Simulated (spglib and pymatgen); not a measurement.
Cs3HgCl5 in Pnma

Space group Pnma (No. 62); a = 8.912 Å, b = 10.889 Å, c = 13.612 Å, α = β = γ = 90.00°

```tsv
atom	site	symmetry	x	y	z
Cs	8d	1	0.0876	0.0222	0.6661
Cs	4c	.m.	0.0884	0.2500	0.9510
Hg	4c	.m.	0.2079	0.2500	0.3834
Cl	4c	.m.	0.1646	0.7500	0.2386
Cl	8d	1	0.3124	0.0478	0.4314
Cl	4c	.m.	0.1217	0.2500	0.2082
Cl	4c	.m.	0.4650	0.2500	0.0120
```

**Question.** List all atoms of the conventional cell.

**Answer.** 36 atoms, in fractional coordinates:

| atom | x | y | z |
|---|---|---|---|
| Cs | 0.0876 | 0.0222 | 0.6661 |
| Cs | 0.0876 | 0.4778 | 0.6661 |
| Cs | 0.4124 | 0.5222 | 0.1661 |
| Cs | 0.4124 | 0.9778 | 0.1661 |
| Cs | 0.5876 | 0.0222 | 0.8339 |
| Cs | 0.5876 | 0.4778 | 0.8339 |
| Cs | 0.9124 | 0.5222 | 0.3339 |
| Cs | 0.9124 | 0.9778 | 0.3339 |
| Cs | 0.0884 | 0.2500 | 0.9510 |
| Cs | 0.4116 | 0.7500 | 0.4510 |
| Cs | 0.5884 | 0.2500 | 0.5490 |
| Cs | 0.9116 | 0.7500 | 0.0490 |
| Hg | 0.2079 | 0.2500 | 0.3834 |
| Hg | 0.2921 | 0.7500 | 0.8834 |
| Hg | 0.7079 | 0.2500 | 0.1166 |
| Hg | 0.7921 | 0.7500 | 0.6166 |
| Cl | 0.1646 | 0.7500 | 0.2386 |
| Cl | 0.3354 | 0.2500 | 0.7386 |
| Cl | 0.6646 | 0.7500 | 0.2614 |
| Cl | 0.8354 | 0.2500 | 0.7614 |
| Cl | 0.1876 | 0.5478 | 0.9314 |
| Cl | 0.1876 | 0.9522 | 0.9314 |
| Cl | 0.3124 | 0.0478 | 0.4314 |
| Cl | 0.3124 | 0.4522 | 0.4314 |
| Cl | 0.6876 | 0.5478 | 0.5686 |
| Cl | 0.6876 | 0.9522 | 0.5686 |
| Cl | 0.8124 | 0.0478 | 0.0686 |
| Cl | 0.8124 | 0.4522 | 0.0686 |
| Cl | 0.1217 | 0.2500 | 0.2082 |
| Cl | 0.3783 | 0.7500 | 0.7082 |
| Cl | 0.6217 | 0.2500 | 0.2918 |
| Cl | 0.8783 | 0.7500 | 0.7918 |
| Cl | 0.0350 | 0.7500 | 0.5120 |
| Cl | 0.4650 | 0.2500 | 0.0120 |
| Cl | 0.5350 | 0.7500 | 0.9880 |
| Cl | 0.9650 | 0.2500 | 0.4880 |

Coordinates from mp-27354 of the Materials Project (computed, not measured). Analysis: spglib and pymatgen, 0.01 Å.
